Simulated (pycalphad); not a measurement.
Effect of Cu content in Mg-Al-Cu

CALPHAD calculation (pycalphad, COST 507 light-alloy database (1999)), 1 atm. These are 1990s assessments: newer ones move some temperatures and phases. Amounts are mole fractions of atoms.

```
alloy                      liquidus (K)  first solid  solidus (K)                        phases at 450 K
-------------------------  ------------  -----------  -----------  -------------------------------------
Mg-6.998Al-2.555Cu (wt.%)           880          hcp          751                     hcp 0.91, TAU 0.09
Mg-6.89Al-5.006Cu (wt.%)            873          hcp          763        hcp 0.89, QPHASE 0.09, TAU 0.02
Mg-6.785Al-7.407Cu (wt.%)           866          hcp          771  hcp 0.86, QPHASE 0.12, LAVES_C36 0.02
Mg-6.683Al-9.713Cu (wt.%)           859          hcp          776  hcp 0.84, LAVES_C36 0.09, QPHASE 0.07
Mg-6.305Al-18.33Cu (wt.%)           [?]          hcp          [?]                                    [?]
Mg-5.968Al-26.02Cu (wt.%)           809    LAVES_C15          787               hcp 0.72, LAVES_C15 0.28
```

Question: What belongs in the gaps?

Answer: 
- Mg-6.305Al-18.33Cu (wt.%), liquidus (K): 829
- Mg-6.305Al-18.33Cu (wt.%), solidus (K): 801
- Mg-6.305Al-18.33Cu (wt.%), phases at 450 K: hcp 0.78, LAVES_C36 0.22

Database names, with the compositions (at.%) that they take in these runs: LAVES_C36: Cu 30-38 Al 29-37 Mg 33; QPHASE: Al 44 Mg 37 Cu 19; TAU: Al 47-50 Mg 40 Cu 10-13; LAVES_C15: Cu 35-44 Mg 33 Al 23-31.
